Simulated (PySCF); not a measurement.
Metal–ligand bonds in Cd(F)1–Y. Gas-phase values, no solvent. One relaxed conformer stands for each flexible species; it need not be the lowest. Multiplicities are imposed; where one is given, others were not computed. Strings in code marks are SMILES.

Quantity: electronic energy of homolysis of the metal–ligand bond (relaxed doublet parts, no counterpoise, zero-point or spin–orbit term), in kJ/mol.

Level 1: PBE-D3(BJ)/def2-TZVP // BP86-D3(BJ)/def2-SVP (PySCF)
Level 2: TPSSh-D3(BJ)/def2-TZVP // BP86-D3(BJ)/def2-SVP (PySCF)

```csv
species,level 1,level 2
N(CH3)2: [Cd(F)(N(CH3)2)],(withheld),(withheld)
F: [Cd(F)2],436.0,416.3
OCH3: [Cd(F)(OCH3)],(withheld),259.4
Br: [Cd(F)(Br)],342.4,345.4
Cl: [Cd(F)(Cl)],373.5,372.4
NH2: [Cd(F)(NH2)],290.5,273.4
OH: [Cd(F)(OH)],340.4,321.5
CH3: [Cd(F)(CH3)],(withheld),266.9
```

Question: What belongs in the gaps?

Answer: 
- N(CH3)2: [Cd(F)(N(CH3)2)], level 1: 210.1
- N(CH3)2: [Cd(F)(N(CH3)2)], level 2: 202.5
- OCH3: [Cd(F)(OCH3)], level 1: 263.8
- CH3: [Cd(F)(CH3)], level 1: 281.9
